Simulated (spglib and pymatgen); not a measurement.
CeInCu$_{5}$ in Pnma

```cif
data_Ce4Cu20In4
_chemical_formula_sum 'Ce4 In4 Cu20'
_space_group_name_H-M_alt 'Pnma'
_space_group_IT_number 62
_space_group_name_Hall '-P 2ac 2n'
_cell_length_a 8.29244
_cell_length_b 5.04769
_cell_length_c 10.53483
_cell_angle_alpha 90.000
_cell_angle_beta 90.000
_cell_angle_gamma 90.000
loop_
_space_group_symop_operation_xyz
  'x, y, z'
  '-x, -y, -z'
  '-x+1/2, -y, z+1/2'
  'x+1/2, y, -z+1/2'
  'x+1/2, -y+1/2, -z+1/2'
  '-x+1/2, y+1/2, z+1/2'
  '-x, y+1/2, -z'
  'x, -y+1/2, z'
loop_
_atom_site_label
_atom_site_type_symbol
_atom_site_symmetry_multiplicity
_atom_site_Wyckoff_symbol
_atom_site_fract_x
_atom_site_fract_y
_atom_site_fract_z
_atom_site_occupancy
Ce1 Ce 4 c 0.25491 0.25000 0.44068 1
In1 In 4 c 0.13978 0.25000 0.13753 1
Cu1 Cu 8 d 0.06783 0.00035 0.68704 1
Cu2 Cu 4 c 0.08272 0.75000 0.48504 1
Cu3 Cu 4 c 0.06049 0.25000 0.89136 1
Cu4 Cu 4 c 0.18134 0.75000 0.25676 1
```

Describe the stacking of atomic layers parallel to (010) and the surface mesh of an ideal cut.

Surface mesh 8.292 Å × 10.535 Å, angle 90.0°, area 87.36 Å². The stacking repeats (up to a lateral shift) every 5.048 Å. Layers (atoms within 0.1 Å grouped), per mesh:

| layer | height (Å) | atoms | gap to next (Å) |
|---|---|---|---|
| 1 | 0.00 | Cu4 | 1.26 |
| 2 | 1.26 | Ce2 Cu6 In2 | 1.26 |
| 3 | 2.53 | Cu4 | 1.26 |
| 4 | 3.79 | Ce2 Cu6 In2 | 1.26 |

The structure is the DFT-relaxed one (GGA, GGA+U or r2SCAN) of Materials Project entry mp-1214036. Worked out with spglib and pymatgen to 0.01 Å.
